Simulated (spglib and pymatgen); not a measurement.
```
Ta5Ge3B
1.0
    7.68649     0.00000     0.00000
   -3.84325     6.65670     0.00000
    0.00000     0.00000     5.33966
Ta Ge B
10 6 2
Direct
  0.33333   0.66667   0.00000
  0.66667   0.33333   0.00000
  0.66667   0.33333   0.50000
  0.33333   0.66667   0.50000
  0.75644   0.00000   0.75000
  0.24356   0.00000   0.25000
  0.75644   0.75644   0.25000
  0.24356   0.24356   0.75000
  0.00000   0.75644   0.75000
  0.00000   0.24356   0.25000
  0.40138   0.00000   0.75000
  0.59862   0.00000   0.25000
  0.40138   0.40138   0.25000
  0.59862   0.59862   0.75000
  0.00000   0.40138   0.75000
  0.00000   0.59862   0.25000
  0.00000   0.00000   0.00000
  0.00000   0.00000   0.50000
```

Q: Give the reciprocal lattice vectors (with 2π) and the volume of the Brillouin zone.

A: rows in 1/Å:
```
0.8174  0.4719  0.0000
0.0000  0.9439  0.0000
0.0000  0.0000  1.1767
```

Zone volume 0.9079 Å⁻³.

Q: Reduce the Γ-centred 6×6×6 Monkhorst–Pack mesh by symmetry and time reversal: how many points are left?

A: 28 of 216.

Structure: Materials Project mp-1189895, relaxed with DFT. (spglib and pymatgen; tolerance 0.01 Å.)
